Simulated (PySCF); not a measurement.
Gas-phase reaction: Si2H6 + 2 SiHF3 → 4 SiH2 + 3 F2

Method: PySCF energies plus ideal-gas RRHO corrections (1 bar). † marks an energy on the PBE0/def2-TZVP geometry and frequencies. CCSD(T) freezes the core. All species are closed-shell singlets. B3LYP is the form with VWN-RPA correlation. CCSD(T) isn't extrapolated to the basis-set limit; its ΔH°(298 K) is 3164.3 kJ in def2-SVP and 3348.6 kJ in def2-TZVPP. The harmonic model lacks anharmonicity and excited electronic states, which grow with temperature; levels with a mode under 35 cm⁻¹ are left out. Internal rotation in Si2H6 is treated as a harmonic vibration of one conformer, which makes the entropy rough.

ΔH° and ΔS° at 298 K: B3LYP/def2-TZVP† 3296 kJ, 606 J/K; BLYP/def2-TZVP† 3155 kJ, 606 J/K; CCSD(T)/def2-SVP† 3164 kJ, 606 J/K.

### Question
With the heat capacities included, give log10 K (1 bar) at 500, 1000, 1400, 1600, 2500 K from B3LYP/def2-TZVP†, BLYP/def2-TZVP†, CCSD(T)/def2-SVP†.

### Answer
```
T (K)  B3LYP/def2-TZVP†  BLYP/def2-TZVP†  CCSD(T)/def2-SVP†
-----  ----------------  ---------------  -----------------
500              -312.6           -297.9             -298.9
1000             -140.7           -133.4             -133.9
1400              -91.9            -86.6              -87.0
1600              -76.7            -72.1              -72.4
2500              -38.7            -35.7              -35.9
```
